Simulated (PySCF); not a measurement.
Gas-phase reaction: InCl₃.NH₃ ⇌ InCl₃ + NH₃

Method: PySCF energies plus ideal-gas RRHO corrections (1 bar). † marks an energy on the PBE0/def2-TZVP geometry and frequencies. CCSD(T) freezes the core. All species are closed-shell singlets. B3LYP is the form with VWN-RPA correlation. In: scalar-relativistic def2 core potential, no spin-orbit coupling. Adducts (InCl₃.NH₃) have no counterpoise correction, and HF, PBE, BLYP, B3LYP and PBE0 lack dispersion. InCl₃.NH₃: computed as isolated molecules; such fragments, hydroxides, amides, oligomers or adducts are transient or little studied in the gas. CCSD(T) isn't extrapolated to the basis-set limit. The harmonic model lacks anharmonicity and excited electronic states, which grow with temperature; levels with a mode under 35 cm⁻¹ are left out. Soft modes under 120 cm⁻¹ make the harmonic entropy rough for InCl₃.NH₃, InCl₃.

ΔH° and ΔS° at 298 K: B3LYP/def2-TZVP† 103 kJ, 125 J/K; BLYP/def2-TZVP† 90 kJ, 125 J/K; CCSD(T)/def2-SVP† 139 kJ, 125 J/K; PBE0/def2-QZVP† 111 kJ, 125 J/K.

Task: With the heat capacities included, give log10 K (1 bar) at 600, 1200, 1600, 1800, 2500 K from B3LYP/def2-TZVP†, BLYP/def2-TZVP†, CCSD(T)/def2-SVP†, PBE0/def2-QZVP†.

Result: 
```json
[
 {"T (K)": "600", "B3LYP/def2-TZVP†": "-2.5", "BLYP/def2-TZVP†": "-1.4", "CCSD(T)/def2-SVP†": "-5.7", "PBE0/def2-QZVP†": "-3.2"},
 {"T (K)": "1200", "B3LYP/def2-TZVP†": "1.7", "BLYP/def2-TZVP†": "2.2", "CCSD(T)/def2-SVP†": "0.1", "PBE0/def2-QZVP†": "1.3"},
 {"T (K)": "1600", "B3LYP/def2-TZVP†": "2.6", "BLYP/def2-TZVP†": "3.0", "CCSD(T)/def2-SVP†": "1.5", "PBE0/def2-QZVP†": "2.4"},
 {"T (K)": "1800", "B3LYP/def2-TZVP†": "2.9", "BLYP/def2-TZVP†": "3.3", "CCSD(T)/def2-SVP†": "1.9", "PBE0/def2-QZVP†": "2.7"},
 {"T (K)": "2500", "B3LYP/def2-TZVP†": "3.6", "BLYP/def2-TZVP†": "3.8", "CCSD(T)/def2-SVP†": "2.8", "PBE0/def2-QZVP†": "3.4"}
]
```
